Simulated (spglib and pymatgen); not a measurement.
## NaGdCu$_{2}$F$_{8}$: a form to analyse

```cif
data_Cu4F16Gd2Na2
_chemical_formula_sum 'Na2 Gd2 Cu4 F16'
_space_group_name_H-M_alt 'I422'
_space_group_IT_number 97
_space_group_name_Hall 'I 4 2'
_cell_length_a 5.48065
_cell_length_b 5.48065
_cell_length_c 10.41273
_cell_angle_alpha 90.000
_cell_angle_beta 90.000
_cell_angle_gamma 90.000
loop_
_atom_site_label
_atom_site_type_symbol
_atom_site_symmetry_multiplicity
_atom_site_Wyckoff_symbol
_atom_site_fract_x
_atom_site_fract_y
_atom_site_fract_z
_atom_site_occupancy
Na1 Na 2 b 0.00000 0.00000 0.50000 1
Gd1 Gd 2 a 0.00000 0.00000 0.00000 1
Cu1 Cu 4 d 0.00000 0.50000 0.25000 1
F1 F 16 k 0.16809 0.31190 0.12287 1
```

### Question
With the formal charges Na +1, Gd +3, Cu +2, F -1, give the electrostatic site potentials and the Ewald energy per formula unit.

### Answer
Ewald energy -136.07 eV per NaGdCu2F8 (-13129 kJ/mol). Potentials: Na (2b) -12.77 V, Gd (2a) -26.67 V, Cu (4d) -21.70 V, F (16k) 11.57 V (zero of potential: the cell average). This is the point-charge term alone, without repulsion, polarisation or covalency.

Coordinates from mp-1210079 of the Materials Project (computed, not measured). Analysis: spglib and pymatgen, 0.01 Å.
